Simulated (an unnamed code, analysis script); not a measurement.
# MnS (Browneite): exchange couplings from spin spirals, by hand

Solve by hand for the leading couplings of MnS (Browneite) from a few spiral energies, and test them on the rest.

Program: the unnamed code. Level of theory: PBEsol with U = 4 eV on Mn d (ortho-atomic projectors), PAW set soft_1. Results are calculated unless marked as measured.

## Step 1: Set-up

It takes space group F-43m (No. 216, cubic). Conventional cell: a = 5.600 Å, b = 5.600 Å, c = 5.600 Å, α = 90.00°, β = 90.00°, γ = 90.00°. Nearest to Mn lie 4 S at 2.42 Å. Nearest to S lie 4 Mn at 2.42 Å. Farther neighbours and most contacts between anions are not listed.

Coordinates:

```cif
data_structure
_symmetry_space_group_name_H-M 'F-43m'
_symmetry_Int_Tables_number 216
_cell_length_a 5.6000
_cell_length_b 5.6000
_cell_length_c 5.6000
_cell_angle_alpha 90.000
_cell_angle_beta 90.000
_cell_angle_gamma 90.000
_cell_volume 175.62
loop_
_atom_site_label
_atom_site_type_symbol
_atom_site_symmetry_multiplicity
_atom_site_Wyckoff_symbol
_atom_site_fract_x
_atom_site_fract_y
_atom_site_fract_z
_atom_site_occupancy
Mn1 Mn 4 a 0.00000 0.00000 0.00000 1
S1 S 4 d 0.25000 0.25000 0.75000 1
```

## Step 2: One of the runs

File input.yaml:

```yaml
crystal:
  lattice:
    - [0.0, 2.8, 2.8]
    - [2.8, 0.0, 2.8]
    - [2.8, 2.8, 0.0]
  atoms:
    - { symbol: Mn, position: [0.0, 0.0, 0.0], spin: 4.34, spin_axis: [1.0, 0.0, 0.0] }
    - { symbol: S, position: [0.25, 0.25, 0.25] }
kpoints:
  mp_grid: { grid: [8, 8, 8] }
hamiltonian:
  xc: pbesol
  hubbard:
    projectors: ortho-atomic
    sites: [{ species: Mn, l: d, u_eff: 4.0 }]
  pseudopotentials: { kind: paw, paw: { folder: soft_1 }, xc_functional: pbe }
scf:
  occupations: { method: fermi_dirac, width: 0.05 }
  max_iter: 120
  convergence: { dr2_threshold: 1.0e-08 }
basis:
  ecutwfc: 420.0
magnetization:
  noncollinear: true
  spin_spiral: { q: [0.0, 0.0, 0.5] }
checkpoint:
  read: start
```

Started as:

```bash
> dft run input.yaml --threads 1 --pin off --max-ram 2560MiB --backend cpu --events-out ev --progress --plain --runs-dir out
```

Numbers of over 12 decimals in the logs are rounded to 6 here.

Log:

```text
[...]
E_vhub       = -9.246920  (the Hubbard potential's part of the band-sum identity)
  E_paw        = -1893.413504  (= ΣΔE_a)
  E_vpaw       = -362.558064  (= ΣTr[D̂ρ^β])
  E_aug_tail   = 0.000098  (compensation charges beyond the density's cutoff)
  E_ewald      = -1724.097164
  E_core_change = 0.231600  (= ΣΔE_core)
  E_smearing   = -0.000000  (= −TS)
  E_closure    = 0.000000  (closes the sum)
  Σ components = -4753.675292   (vs F -4753.675292, Δ=0.00e0)
[key lines of the parts left out:]
SCF converged after 7 iterations
Magnetization: |M| = 4.4164 μB,  M = (+4.4159, -0.0668, +0.0000) μB
Free energy (F): -4753.675292 eV
Fermi energy:    7.574643 eV
```

Wall time 2.4 min (1 thread of Intel Xeon at 2.70GHz, shared host); peak memory 1.7 GiB.

## Step 3: The energies

All runs are this input with another q; energies count from q = 0, for the one Mn atom of the cell, with the moments at 90° to the axis. The moment in the atom's sphere stays within 3 % of 4.34 μB.

| q (reciprocal lattice) | E(q) − E(0) (meV) |
| --- | --- |
| (-0.25, -0.25, 0) | -52.03 |
| (-0.5, -0.5, 0) | -100.46 |
| (-0.5, -0.5, 0.25) | -89.56 |
| (-0.5, -0.25, 0.25) | ? |
| (-0.25, 0, 0.25) | -77.61 |
| (0, 0, 0.25) | -39.51 |
| (0, 0, 0.5) | -77.30 |

Wanted: the energy at q = (-0.5, -0.25, 0.25).

## Step 4: The model

With E = −Σ J_ij e_i·e_j over ordered pairs of unit vectors, a spiral of cone angle θ has e_i·e_j = cos²θ + sin²θ cos(2π q·n) for atoms a lattice vector n apart. So E(q) − E(0) = sin²θ Σ_shells J_s c_s(q), with c_s(q) = Σ_n [1 − cos(2π q·n)] over the vectors of shell s; here sin²θ = 1.

The nearest 2 shells of Mn: 12 atoms at 3.96 Å and 6 atoms at 5.60 Å.

| q | c_1 | c_2 |
| --- | --- | --- |
| (-0.25, -0.25, 0) | 8 | 4 |
| (-0.5, -0.5, 0) | 16 | 0 |
| (-0.5, -0.5, 0.25) | 14 | 6 |
| (-0.5, -0.25, 0.25) | 16 | 4 |
| (-0.25, 0, 0.25) | 12 | 8 |
| (0, 0, 0.25) | 6 | 6 |
| (0, 0, 0.5) | 12 | 12 |

## Step 5: Solving for the couplings

2 wavevectors fix 2 couplings:

- 16 J_1 + 0 J_2 = -100.46 meV, at q = (-0.5, -0.5, 0)
- 12 J_1 + 12 J_2 = -77.30 meV, at q = (0, 0, 0.5)

The solution is J_1 = -6.28 meV and J_2 = -0.163 meV. The other points test it:

| q | from the model (meV) | computed (meV) |
| --- | --- | --- |
| (-0.25, -0.25, 0) | -50.88 | -52.03 |
| (-0.5, -0.5, 0.25) | -88.88 | -89.56 |
| (-0.25, 0, 0.25) | -76.65 | -77.61 |
| (0, 0, 0.25) | -38.65 | -39.51 |

At the withheld point, 16 × (-6.28) + 4 × (-0.163) = -101 meV.

## Step 6: An ordering temperature

In mean field, classical unit spins order at k_BT = (2/3) J(q*), where J(q) = J(0) − Σ J_s c_s(q) and q* makes it largest. Here J(0) = 12 × (-6.28) + 6 × (-0.163) = -76.3 meV. On a grid of twelfths the sum Σ J_s c_s is lowest, -101 meV, at q* = (0.25, 0.5, 0.75) (or a point equivalent to it), so J(q*) = 24.79 meV. T = 2 × 24.79 / (3 × 0.08617) = 192 K.

## Step 7: Summary of results

```
predicted at the withheld point : -101 meV
computed there                  : -102 meV
J_1                             : -6.28 meV
J_2                             : -0.163 meV
mean-field temperature by hand  : 192 K
```

What this shows: The model predicts -101 meV at the withheld point, and the run gave -102 meV, a miss of 0.78 % of the energy range. The points that fix the couplings were chosen among well-conditioned sets, weighing the miss at the visible test points against simple coefficients; there 2 shells miss by up to 1.1 meV, 1.1 % of the range. A least-squares fit of 4 shells to the points with a result, r.m.s. miss 0.0036 meV, gives J_1 = -6.26 and J_2 = -0.162 meV and 192 K. Mean field leaves out fluctuations and runs high. No spin–orbit coupling is included.

[Logs and program files are shortened in this print: banners, set-up blocks, solver, clock and traceback lines can be left out without a mark of their own.]

[Logs are printed without paths, hosts, clocks, repeated set-up lines and the standing remarks that a program may print on its own settings, such as how far it seeks lower states.]

[Hosts, paths, dates, database ids (printed as entryN), source tags and the programs' standing remarks are cut or masked in the printed files.]
